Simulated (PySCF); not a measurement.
Gas-phase reaction: 3 HCN + 6 C₂H₆ → 2 C₃H₆ (cyclic) + 3 (CH₃)₃N

Computed with PySCF (xtb for GFN2) and rigid-rotor harmonic-oscillator thermochemistry at 1 bar. † marks an energy on the PBE0/def2-TZVP geometry and frequencies; other levels use their own. CCSD(T) freezes the core. 6-31G* has spherical d functions here. All species are closed-shell singlets. B3LYP is the form with VWN-RPA correlation. CCSD(T) isn't extrapolated to the basis-set limit.

| level | ΔH°(298 K), kJ |
|---|---|
| B3LYP/def2-TZVP† | 197 |
| BLYP/def2-TZVP† | 269 |
| CCSD(T)/def2-SVP† | 167 |
| GFN2-xTB | ? |
| HF/6-31G* | ? |
| HF/def2-TZVP† | 266 |
| M06-2X/def2-TZVP† | ? |
| PBE/def2-TZVP† | 89 |
| PBE0/def2-SVP† | ? |
| ωB97X-V/def2-TZVP† | 66 |

Problem. Some entries are withheld; supply them.

Solution. 
- GFN2-xTB, ΔH°(298 K), kJ: -339
- HF/6-31G*, ΔH°(298 K), kJ: 242
- M06-2X/def2-TZVP†, ΔH°(298 K), kJ: 73
- PBE0/def2-SVP†, ΔH°(298 K), kJ: -21
